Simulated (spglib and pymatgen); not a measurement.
Space group P4/nmm, origin choice 1 (No. 129); a = 4.0490 Å, b = 4.0490 Å, c = 6.7890 Å, α = 90.00°, β = 90.00°, γ = 90.00°

```json
[
 {"atom": "Nd", "site": "2c", "symmetry": "4mm", "x": "0.5000", "y": "0.0000", "z": "0.1741"},
 {"atom": "Cl", "site": "2c", "symmetry": "4mm", "x": "0.0000", "y": "0.5000", "z": "0.3721"},
 {"atom": "O", "site": "2a", "symmetry": "-4m2", "x": "0.0000", "y": "0.0000", "z": "0.0000"}
]
```

Q: Which lines does a powder of this crystal give with Ag Kα radiation (λ = 0.560885 Å)?

A: Simulated powder pattern, Ag Kα, λ = 0.560885 Å (kinematic, ideal powder, no thermal factors, no anomalous dispersion; the 30 strongest lines at most, above 1 %, up to 2θ = 30°):

```
2θ (°)  I/Imax (%)    hkl
------  ----------  -----
4.73            32  (001)
9.25            88  (101)
9.48           9.1  (002)
11.24           72  (110)
12.38          100  (102)
14.24          7.5  (003)
14.72           27  (112)
15.92           41  (200)
16.32          3.7  (103)
16.62          6.5  (201)
18.18           26  (113)
18.45           31  (211)
18.56          7.0  (202)
20.22           50  (212)
20.64           20  (104)
21.42           10  (203)
22.15          7.3  (114)
22.60           14  (220)
24.46          6.9  (301)
25.16          3.7  (105)
25.30           15  (310)
25.84           12  (302)
26.18           19  (214)
26.43          5.7  (115)
26.81          5.4  (223)
27.08          8.4  (312)
28.80          6.3  (205)
29.15           12  (313)
29.32          7.7  (321)
29.92          4.2  (215)
```

Structure: Materials Project mp-23058, relaxed with DFT. By spglib and pymatgen, symprec 0.01 Å.
